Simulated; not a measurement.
# The gap of SnSe2/SnSe2 (1T multilayer): a ladder of methods and an error budget

The study climbs from cheap functionals to G0W0 on SnSe2/SnSe2 (1T multilayer) and then asks what each convergence step is worth.

Method: density functionals, hybrids, G0W0, plane waves, PAW.

This is a report of a sequence of runs, with most program output left out.

In doubt: masses and optical values from hybrid runs of this build are listed as unsure, which bears on the screening that GW takes from such a start.

### 1. Starting point

The cell holds 6 atoms: 2 Sn and 4 Se. Cell: a = 3.870 Å, b = 3.870 Å, c = 46.000 Å, α = 90.0°, β = 90.0°, γ = 120.0°. It derives from Se2Sn1. Regions: layer 1 (SnSe2), 3 atoms (1 Sn and 2 Se); layer 2 (SnSe2), 3 atoms (1 Sn and 2 Se). Vacuum lies along c.

As a file:

```cif
data_structure
_symmetry_space_group_name_H-M 'P 1'
_symmetry_Int_Tables_number 1
_cell_length_a 3.8700
_cell_length_b 3.8700
_cell_length_c 46.0000
_cell_angle_alpha 90.000
_cell_angle_beta 90.000
_cell_angle_gamma 120.000
_cell_volume 596.64
loop_
_atom_site_label
_atom_site_type_symbol
_atom_site_fract_x
_atom_site_fract_y
_atom_site_fract_z
_atom_site_occupancy
Sn1 Sn 0.00000 0.00000 0.43196 1
Se2 Se 0.33333 0.66667 0.46630 1
Se3 Se 0.66667 0.33333 0.39761 1
Sn4 Sn 0.00000 0.00000 0.56804 1
Se5 Se 0.33333 0.66667 0.60239 1
Se6 Se 0.66667 0.33333 0.53370 1
```

The start is a generated structure, not a measured one. In the band run's own cell and settings the largest force is 0.10 eV/Å. The Coulomb interaction is cut off across the vacuum.

### 2. Relaxing the structure

Gaps follow bond lengths, so the structure is brought to rest first.

This step: DFT, PBE-D3(BJ), plane waves, PAW; PAW set soft_1.

Contents of input.yaml:

```yaml
crystal:
  lattice:
    - [3.87, 0.0, 0.0]
    - [-1.935, 3.3515183126, 0.0]
    - [0.0, 0.0, 46.0]
  atoms:
    - { symbol: Sn, position: [0.0, 0.0, 0.4319565218] }
    - { symbol: Se, position: [0.3333333333, 0.6666666667, 0.4663043478] }
    - { symbol: Se, position: [0.6666666667, 0.3333333333, 0.3976086956] }
    - { symbol: Sn, position: [0.0, 0.0, 0.5680434782] }
    - { symbol: Se, position: [0.3333333333, 0.6666666667, 0.6023913044] }
    - { symbol: Se, position: [0.6666666667, 0.3333333333, 0.5336956522] }
  periodic: [true, true, false]
kpoints:
  mp_grid: { grid: [6, 6, 1] }
hamiltonian:
  xc: pbe
  dispersion: d3bj
  pseudopotentials: { kind: paw, paw: { folder: soft_1 } }
scf:
  occupations: { method: fermi_dirac, width: 0.02 }
relax:
  f_tol: 0.01
  max_steps: 100
  cell: {}
```

Run with:

```sh
$ dft run input.yaml --threads 3 --pin off --max-ram 92160MiB --backend cuda --events-out ev --progress --plain --runs-dir out --devices 1 --max-vram 13GiB
```

Wall time 21 s (1 × NVIDIA H100 80GB HBM3 (shared by 6 runs) with 3 threads of AMD EPYC 7R13 (Zen 3), shared host); peak memory 1.1 GiB.

Step by step:

```csv
step,energy less that of the first step (eV),largest force component (eV/Å),volume (Å³)
1,0.0000,0.1038,596.64
2,-0.0018,0.3283,579.29
3,-0.0268,0.0211,587.05
4,-0.0276,0.0009,587.22
5*,-0.0274,0.0009,587.22
```

Relaxation steps marked * repeat the geometry before them on a plane-wave basis chosen anew for their cell, so energy and pressure can jump there.

The run keeps the 12 symmetry operations that it works with, so distortions that break them were not tested.

| cell as run | before | after | change |
| --- | --- | --- | --- |
| a (Å) | 3.870 | 3.839 | -0.8 % |
| b (Å) | 3.870 | 3.839 | -0.8 % |

The atoms that moved most (Å, along periodic axes as changes of fractional coordinates times the final cell, across vacuum about the mean position):

| atom | dx | dy | dz | length |
| --- | --- | --- | --- | --- |
| Se2 | 0.000 | 0.000 | 0.159 | 0.159 |
| Se6 | 0.000 | 0.000 | -0.159 | 0.159 |
| Sn4 | 0.000 | 0.000 | -0.145 | 0.145 |
| Sn1 | 0.000 | 0.000 | 0.145 | 0.145 |
| Se3 | 0.000 | 0.000 | 0.132 | 0.132 |
| Se5 | 0.000 | 0.000 | -0.132 | 0.132 |

The relaxed structure:

```cif
data_structure
_symmetry_space_group_name_H-M 'P 1'
_symmetry_Int_Tables_number 1
_cell_length_a 3.8393
_cell_length_b 3.8393
_cell_length_c 46.0000
_cell_angle_alpha 90.000
_cell_angle_beta 90.000
_cell_angle_gamma 120.000
_cell_volume 587.22
loop_
_atom_site_label
_atom_site_type_symbol
_atom_site_fract_x
_atom_site_fract_y
_atom_site_fract_z
_atom_site_occupancy
Sn1 Sn 0.00000 0.00000 0.43511 1
Se2 Se 0.33333 0.66667 0.46976 1
Se3 Se 0.66667 0.33333 0.40047 1
Sn4 Sn 0.00000 0.00000 0.56489 1
Se5 Se 0.33333 0.66667 0.59953 1
Se6 Se 0.66667 0.33333 0.53024 1
```

### 3. PBE bands

The cheap functional maps the bands first; the places of the edges decide which points the dearer methods must see.

This step: DFT, PBE, plane waves, PAW; PAW set soft_1.

The cell differs from the one that the last finished run ended in (c 46.000 → 41.500 Å).

Contents of input.yaml:

```yaml
crystal:
  lattice:
    - [3.8393244952, 0.0, 0.0]
    - [-1.9196622476, 3.3249525462, 0.0]
    - [0.0, 0.0, 41.5]
  atoms:
    - { symbol: Sn, position: [0.0, 0.0, 0.4280748414] }
    - { symbol: Se, position: [0.3333333333, 0.6666666667, 0.4664791567] }
    - { symbol: Se, position: [0.6666666667, 0.3333333333, 0.3896829254] }
    - { symbol: Sn, position: [0.0, 0.0, 0.5719251586] }
    - { symbol: Se, position: [0.3333333333, 0.6666666667, 0.6103170746] }
    - { symbol: Se, position: [0.6666666667, 0.3333333333, 0.5335208433] }
  periodic: [true, true, false]
kpoints:
  mp_grid: { grid: [6, 6, 1] }
  band_path:
    path:
      - [0, 0, 0]
      - [0.5, 0, 0]
      - [0.3333333333333, 0.3333333333333, 0]
      - [0, 0, 0]
    npoints: 10
hamiltonian:
  xc: pbe
  pseudopotentials: { kind: paw, paw: { folder: soft_1 } }
scf:
  occupations: { method: fermi_dirac, width: 0.02 }
  n_extra_bands: 6
output:
  eigenvalues: true
  forces: true
  stress: true
  write_density: true
  write_potential: true
  elf: true
  volumetric_format: npy
```

Run time: 12 s. Hardware: 1 × NVIDIA H100 80GB HBM3 (shared by 6 runs) with 3 threads; peak memory 1.1 GiB; 11 s of CPU time.

This step gave:

| Quantity | Value |
| --- | --- |
| filled bands | 46 |
| gap | 0.6642 eV |
| valence top at | k = (0.150, 0.000, 0.000) |
| conduction bottom at | M |
| least direct gap | 0.9350 eV |
| cell height | 41.5 Å |
| thickness between outer atoms | 9.156 Å |
| ionisation potential (top face) | 5.940 eV |
| electron affinity (top face) | 5.276 eV |

The gap is indirect, with the least direct gap 0.27 eV higher.

The electronic bands at the labelled points (eV, zero at the top of the highest nominally filled band):

```
  point  band 43  band 44  band 45  band 46  band 47  band 48  band 49  band 50
      Γ    -0.23    -0.23    -0.11    -0.11     1.25     2.14     3.01     3.13
halfway    -1.19    -0.32    -0.32    -0.07     1.52     1.99     3.93     4.32
      M    -1.10    -0.70    -0.59    -0.27     0.66     1.01     3.87     4.15
halfway    -1.18    -1.15    -0.71    -0.45     1.44     1.57     4.70     4.93
      K    -1.33    -1.33    -0.53    -0.53     1.33     2.09     4.80     4.80
halfway    -1.12    -0.98    -0.63    -0.11     2.05     2.08     4.55     4.66
      Γ    -0.23    -0.23    -0.11    -0.11     1.25     2.14     3.01     3.13
```

Valence density in the ca plane at fractional y = 0.000, with atoms of Sn within 0.2 Å of it. It is the smooth field of the valence electrons, not physical close to the nuclei.

Ten steps, logarithmic in the rise over the least value, from '0' (0 e/Å³) to '9' (11 e/Å³), each cell a mean:
```
00000000000000000000125899631100000012479973
00000000000000000001123566421100000012256642
00000000000000000011222233222110001122223322
00000000000000000012222211222221011222221122
00000000000000000122322111222221111222211112
00000000000000000112222111222221111222211112
00000000000000000012222222222211001122222222
00000000000000000001122344321110000112234432
00000000000000000000124787531100000012368863
00000000000000000000125899731000000012489984
```
Columns run along c (16.0 Å, from fractional 0.22 to 0.60 of the cell), rows up along a (3.8 Å). Atoms in or near the plane, at fractional coordinates: Sn at (0.43, 0.00), Sn at (0.57, 0.00).

ELF in the ca plane at fractional y = 0.000, with atoms of Sn within 0.2 Å of it. It is the smooth field of the valence electrons, not physical close to the nuclei.

Ten even steps from '0' (0.00) to '9' (0.73), each cell a mean:
```
00000000000000000000233100232100000013310013
00000000000000000012343322344210001234332233
00000000000000002356665333466652013566543345
00000000000000024789986423579984116898743347
00000000000000136899987312589995127999742247
00000000000000135899987422589995126999742247
00000000000000013578876433578873114788643346
00000000000000001234554333345431002345433334
00000000000000000001233201333100000123320023
00000000000000000000232000132100000013310013
```
Columns run along c (16.0 Å, from fractional 0.22 to 0.60 of the cell), rows up along a (3.8 Å). Atoms in or near the plane, at fractional coordinates: Sn at (0.43, 0.00), Sn at (0.57, 0.00).

### 4. PBE+SOC

The many-body steps leave out spin-orbit coupling, so its effect is taken from a two-component run, with twice the bands.

This step: DFT, PBE with spin-orbit coupling, plane waves, PAW; PAW set soft_1.

Changes to input.yaml since step 3:

```diff
@@ -17,13 +17,16 @@
     path:
-      - [0, 0, 0]
-      - [0.5, 0, 0]
-      - [0.3333333333333, 0.3333333333333, 0]
-      - [0, 0, 0]
-    npoints: 10
+      - [0.0, 0.0, 0.0]
+      - [0.5, 0.0, 0.0]
+      - [0.3333333333, 0.3333333333, 0.0]
+      - [0.15, 0.0, 0.0]
+    npoints: 1
 hamiltonian:
   xc: pbe
-  pseudopotentials: { kind: paw, paw: { folder: soft_1 } }
+  pseudopotentials: { kind: paw_fr, paw: { folder: soft_1 } }
 scf:
   occupations: { method: fermi_dirac, width: 0.02 }
-  n_extra_bands: 6
+  n_extra_bands: 12
+magnetization:
+  noncollinear: true
+  spin_orbit: true
 output:
@@ -32,5 +35 @@
   stress: true
-  write_density: true
-  write_potential: true
-  elf: true
-  volumetric_format: npy
```

Elapsed: 10 s, on 1 × NVIDIA H100 80GB HBM3 (shared by 6 runs) with 3 threads; peak memory 1.3 GiB.

Numbers from this step:

- gap: 0.6474 eV
- valence top at: k = (0.150, 0.000, 0.000)
- conduction bottom at: M
- least direct gap: 0.9423 eV
- ionisation potential (top face): 5.905 eV
- electron affinity (top face): 5.257 eV

The gap stands −0.02 eV against PBE.

### 5. HSE06

HSE06 mixes in a quarter of exact exchange at short range. Exchange couples all pairs of k points, which makes a full band path dear, so levels are read on the mesh and at chosen points.

This step: DFT, HSE06, plane waves, PAW; PAW set soft_1.

input.yaml, the sections that differ from step 4:

```yaml
hamiltonian:
  xc: hse06
  pseudopotentials: { kind: paw, paw: { folder: soft_1 } }
scf:
  occupations: { method: fixed }
  n_extra_bands: 6
output:
  eigenvalues: true
  write_density: true
  write_potential: true
  elf: true
  volumetric_format: npy
# crystal, kpoints: as in step 4
# magnetization: removed
```

Run time: 47 s. Hardware: 1 × NVIDIA H100 80GB HBM3 (shared by 6 runs) with 3 threads; peak memory 1.7 GiB; 72 s of CPU time.

This step gave:

| Quantity | Value |
| --- | --- |
| gap | 1.290 eV |
| valence top at | k = (0.150, 0.000, 0.000) |
| conduction bottom at | M |
| least direct gap | 1.590 eV |
| ionisation potential (top face) | 6.474 eV |
| electron affinity (top face) | 5.184 eV |

The gap stands +0.63 eV against PBE.

### 6. G0W0, 6×6×1 mesh, 281 empty bands, screening to 38 eV, PAW set soft_1 files

Now the one-shot GW correction: screening in the RPA, then the self-energy of the levels asked for. This step takes PAW set soft_1 files.

This step: G0W0 on PBE, plane waves, PAW; PAW set soft_1.

Changes to input.yaml since step 5:

```diff
@@ -15,11 +15,4 @@
   mp_grid: { grid: [6, 6, 1] }
-  band_path:
-    path:
-      - [0.0, 0.0, 0.0]
-      - [0.5, 0.0, 0.0]
-      - [0.3333333333, 0.3333333333, 0.0]
-      - [0.15, 0.0, 0.0]
-    npoints: 1
 hamiltonian:
-  xc: hse06
+  xc: pbe
   pseudopotentials: { kind: paw, paw: { folder: soft_1 } }
@@ -27,8 +20,7 @@
   occupations: { method: fixed }
-  n_extra_bands: 6
-output:
-  eigenvalues: true
-  write_density: true
-  write_potential: true
-  elf: true
-  volumetric_format: npy
+gw:
+  n_empty_bands: 281
+  ecut_chi: 38
+  qp_bands: [v2, c2]
+  qp_kpoints: band_edges
+  screening: { model: contour_deformation }
```

It took 25 s on 1 × NVIDIA H100 80GB HBM3 (shared by 6 runs) with 3 threads; peak memory 1.7 GiB.

Numbers from this step:

- bands summed: 327
- plane waves in the screening matrix: 239
- G0W0 gap on the mesh: 1.292 eV
- k of the valence top: 0, 0.1667, 0
- k of the conduction bottom: 0, -0.5, 0
- starting gap on the mesh: 0.6673 eV
- least direct G0W0 gap on the computed points: 1.602 eV

The gap on the mesh goes from 0.67 eV to 1.29 eV, a correction of +0.63 eV. Between the two edge states, bare exchange in place of the xc potential would open the gap by 4.95 eV, and correlation takes back 4.33 eV.

### 7. G0W0, 6×6×1 mesh, 704 empty bands, screening to 70 eV, PAW set soft_1 files

Bands and screening cutoff are moved together, since each hides the error of the other.

Changes to input.yaml since step 6:

```diff
@@ -20,5 +20,6 @@
   occupations: { method: fixed }
+  convergence: { dr2_threshold: 1.0e-10 }
 gw:
-  n_empty_bands: 281
-  ecut_chi: 38
+  n_empty_bands: 704
+  ecut_chi: 70.0
   qp_bands: [v2, c2]
```

It took 59 s on 1 × NVIDIA H100 80GB HBM3 (shared by 6 runs) with 3 threads; peak memory 2.8 GiB; 91 s of CPU time.

Numbers from this step:

```yaml
bands_summed: 750
plane_waves_in_the_screening_matrix: 747
q_points_in_the_mesh: 36
g0w0_gap_on_the_mesh: 1.318 eV
k_of_the_valence_top: 0, 0.1667, 0
k_of_the_conduction_bottom: 0, -0.5, 0
starting_gap_on_the_mesh: 0.6673 eV
z_at_the_valence_top: 0.7139
z_at_the_conduction_bottom: 0.7398
least_direct_g0w0_gap_on_the_computed_points: 1.609 eV
```

Against the run with 6×6×1 mesh, 281 empty bands, screening to 38 eV, PAW set soft_1 files, the gap moves by +0.03 eV.

Limits: finite bands, cutoff and mesh; coarse mesh for a sheet; no spin-orbit coupling. v1 is the top filled band, c1 the lowest empty one. Levels before and after the correction, in eV, zero at the valence-band top of each column:

|  | conduction bottom | valence top |
| --- | --- | --- |
| Kohn-Sham | 0.67 | 0.00 |
| G0W0 | 1.32 | 0.00 |

```csv
,level,occupation,energy (eV)
Kohn-Sham,(0 0.167 0) v2,2,-0.203
Kohn-Sham,(0 0.167 0) v1,2,0.000
Kohn-Sham,(0 0.167 0) c1,0,1.997
Kohn-Sham,(0 0.167 0) c2,0,2.302
Kohn-Sham,(0 -0.5 0) v2,2,-0.589
Kohn-Sham,(0 -0.5 0) v1,2,-0.268
Kohn-Sham,(0 -0.5 0) c1,0,0.667
Kohn-Sham,(0 -0.5 0) c2,0,1.013
G0W0,(0 0.167 0) v2,2,-0.217
G0W0,(0 0.167 0) v1,2,0.000
G0W0,(0 0.167 0) c1,0,2.761
G0W0,(0 0.167 0) c2,0,3.098
G0W0,(0 -0.5 0) v2,2,-0.630
G0W0,(0 -0.5 0) v1,2,-0.292
G0W0,(0 -0.5 0) c1,0,1.318
G0W0,(0 -0.5 0) c2,0,1.661
```

How the two edges are built up, in eV (the quasiparticle level is the starting level plus Σx plus Σc less Vxc):

```
      run               edge  start      Σx     Σc     Vxc     Z     QP
327 bands        valence top  -5.94  -17.51   1.93  -15.55  0.72  -5.97
327 bands  conduction bottom  -5.28  -10.95  -2.40  -13.95  0.74  -4.68
750 bands        valence top  -5.94  -17.51   1.63  -15.55  0.71  -6.26
750 bands  conduction bottom  -5.28  -10.95  -2.67  -13.95  0.74  -4.95
```

### 8. G0W0@HSE06, 6×6×1 mesh, 327 empty bands, screening to 42 eV, PAW set soft_1 files

The same correction from a different start measures what one shot leaves open. Bands and cutoff are not those of the step before, so part of the change comes from them.

This step: G0W0 on HSE06, plane waves, PAW; PAW set soft_1.

Changes to input.yaml since step 7:

```diff
@@ -16,3 +16,3 @@
 hamiltonian:
-  xc: pbe
+  xc: hse06
   pseudopotentials: { kind: paw, paw: { folder: soft_1 } }
@@ -20,6 +20,5 @@
   occupations: { method: fixed }
-  convergence: { dr2_threshold: 1.0e-10 }
 gw:
-  n_empty_bands: 704
-  ecut_chi: 70.0
+  n_empty_bands: 327
+  ecut_chi: 42
   qp_bands: [v2, c2]
```

Run time: 90 s. Hardware: 1 × NVIDIA H100 80GB HBM3 (shared by 6 runs) with 3 threads; peak memory 2.6 GiB.

This step gave:

```yaml
bands_summed: 373
plane_waves_in_the_screening_matrix: 307
g0w0_gap_on_the_mesh: 1.691 eV
k_of_the_valence_top: 0, 0.1667, 0
k_of_the_conduction_bottom: 0, -0.5, 0
starting_gap_on_the_mesh: 1.293 eV
least_direct_g0w0_gap_on_the_computed_points: 2.014 eV
```

Against the run with 6×6×1 mesh, 704 empty bands, screening to 70 eV, PAW set soft_1 files on PBE, the gap moves by +0.37 eV, while the start moved by +0.63 eV.

### 9. The ladder

Times are wall times on 1 × NVIDIA H100 80GB HBM3 (shared by 6 runs) with 3 threads of AMD EPYC 7R13 (Zen 3), shared host, good to a factor of about two. G0W0 rows are gaps on the mesh, lowered by the amount that the mesh misses the start's edges, a rough step that assumes the same correction there.

```
                       level  gap (eV)  least direct gap (eV)  time
                         PBE      0.66                   0.93  12 s
                     PBE+SOC      0.65                   0.94  10 s
                       HSE06      1.29                   1.59  47 s
  G0W0@PBE (281 empty bands)      1.29                      -  25 s
  G0W0@PBE (704 empty bands)      1.31                      -  59 s
G0W0@HSE06 (327 empty bands)      1.69                      -  90 s
```

### 10. Adding up the best estimate

| term | eV | running total (eV) |
| --- | --- | --- |
| G0W0 on the mesh, top rung | 1.318 | 1.318 |
| to the limit, by a line in one over the bands through the two top rungs | +0.019 | 1.337 |
| spin-orbit change, from PBE | −0.017 | 1.320 |

### 11. What came out

```json
{
  "PBE gap": "0.66 eV, indirect",
  "HSE06": "1.29 eV",
  "G0W0, top rung on the mesh": "1.32 eV",
  "best estimate, G0W0@PBE with spin-orbit change": "1.32 eV",
  "GW settings of the top rung": "6×6×1 mesh, 704 empty bands, screening to 70 eV, PAW set soft_1 files",
  "known limits": "one-shot GW, static lattice; one k mesh, untested; coarse mesh for a sheet"
}
```

In words: The best estimate for G0W0@PBE is 1.32 eV, indirect by PBE+SOC, against 0.65 eV at the start (both with spin-orbit coupling). The limit rests on the two highest rungs, unchecked by another pair. Among the functionals HSE06 comes nearest: −0.05 eV from the estimate without its spin-orbit term (1.34 eV). All runs took 4.4 min, 66 % of it in G0W0. The mesh in the plane is coarse for a sheet; gap and any exciton binding can still move on denser ones.

[Paths, hosts, dates, memory and timing lines, banners, echoed tables and standing remarks are left out of the program output.]

[Logs are printed without paths, hosts, clocks, repeated set-up lines and the standing remarks that a program may print on its own settings, such as how far it seeks lower states.]

[Runs of the session that timed out or met a known fault of the program may be left out.]

[Cells called generated may have been cut or substituted from an entry of the Crystallography Open Database or the Materials Project.]

[Hosts, paths, dates, database ids (printed as entryN), source tags and the programs' standing remarks are cut or masked in the printed files.]
